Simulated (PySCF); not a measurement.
Gas-phase reaction: AlH2Cl + HCl ⇌ AlH3 + Cl2

Method: PySCF energies plus ideal-gas RRHO corrections (1 bar). † marks an energy on the PBE0/def2-TZVP geometry and frequencies; other levels use their own. MP2 freezes the core. 6-31G* has spherical d functions here. All species are closed-shell singlets. B3LYP is the form with VWN-RPA correlation. AlH2Cl, AlH3: computed as isolated molecules; such fragments, hydroxides, amides, oligomers or adducts are transient or little studied in the gas. MP2 isn't extrapolated to the basis-set limit; its ΔH°(298 K) is 373.0 kJ in def2-SVP and 358.3 kJ in def2-TZVPP. The harmonic model lacks anharmonicity and excited electronic states, which grow with temperature; levels with a mode under 35 cm⁻¹ are left out.

ΔH° and ΔS° at 298 K: B3LYP/def2-TZVP† 326 kJ, -10 J/K; BLYP/def2-TZVP† 313 kJ, -10 J/K; HF/6-31G* 359 kJ, -9 J/K; HF/def2-TZVP† 352 kJ, -10 J/K; M06-2X/def2-TZVP† 340 kJ, -10 J/K; MP2/def2-TZVPP† 358 kJ, -10 J/K.

Problem. With the heat capacities included, give log10 K (1 bar) at 500, 800, 1000, 2000, 2500 K from B3LYP/def2-TZVP†, BLYP/def2-TZVP†, HF/6-31G*, HF/def2-TZVP†, M06-2X/def2-TZVP†, MP2/def2-TZVPP†.

Solution. 
```csv
T (K),B3LYP/def2-TZVP†,BLYP/def2-TZVP†,HF/6-31G*,HF/def2-TZVP†,M06-2X/def2-TZVP†,MP2/def2-TZVPP†
500,-34.6,-33.3,-38.0,-37.3,-36.0,-38.0
800,-21.8,-21.0,-24.0,-23.6,-22.7,-23.9
1000,-17.6,-16.9,-19.3,-19.0,-18.3,-19.3
2000,-9.1,-8.7,-9.9,-9.7,-9.4,-9.9
2500,-7.3,-7.1,-8.0,-7.9,-7.6,-8.0
```
